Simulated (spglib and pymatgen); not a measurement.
```cif
data_C4Al8Mo12
_chemical_formula_sum 'Al8 Mo12 C4'
_space_group_name_H-M_alt 'P4132'
_space_group_IT_number 213
_space_group_name_Hall 'P 4bd 2ab 3'
_cell_length_a 6.85360
_cell_length_b 6.85360
_cell_length_c 6.85360
_cell_angle_alpha 90.000
_cell_angle_beta 90.000
_cell_angle_gamma 90.000
loop_
_atom_site_label
_atom_site_type_symbol
_atom_site_symmetry_multiplicity
_atom_site_Wyckoff_symbol
_atom_site_fract_x
_atom_site_fract_y
_atom_site_fract_z
_atom_site_occupancy
Al1 Al 8 c 0.06682 0.06682 0.06682 1
Mo1 Mo 12 d 0.12500 0.20157 0.45157 1
C1 C 4 a 0.37500 0.37500 0.37500 1
```

Compute the powder pattern for Cu Kα radiation (λ = 1.54184 Å).

Simulated powder pattern, Cu Kα, λ = 1.54184 Å (kinematic, ideal powder, no thermal factors, no anomalous dispersion; the 30 strongest lines at most, above 1 %, up to 2θ = 90°):

```csv
2θ (°),I/Imax (%),hkl
18.31,12,(110)
22.47,18,(111)
29.14,20,(210)
31.99,12,(211)
37.10,3.2,(220)
39.44,100,(221)
41.67,58,(310)
43.81,25,(311)
45.87,4.6,(222)
47.85,2.3,(320)
49.78,3.0,(321)
55.26,3.8,(410)+(322)
57.01,13,(411)+(330)
60.40,10.0,(420)
62.06,3.2,(421)
63.69,7.5,(332)
66.88,2.5,(422)
68.45,8.4,(430)
70.00,21,(431)+(510)
71.53,5.5,(511)+(333)
74.56,19,(432)+(520)
76.06,7.3,(521)
81.97,2.3,(433)+(530)
83.44,11,(531)
84.89,5.2,(442)
86.35,5.8,(610)
87.80,12,(532)+(611)
```

The structure is the DFT-relaxed one (GGA, GGA+U or r2SCAN) of Materials Project entry mp-18093. (spglib and pymatgen; tolerance 0.01 Å.)
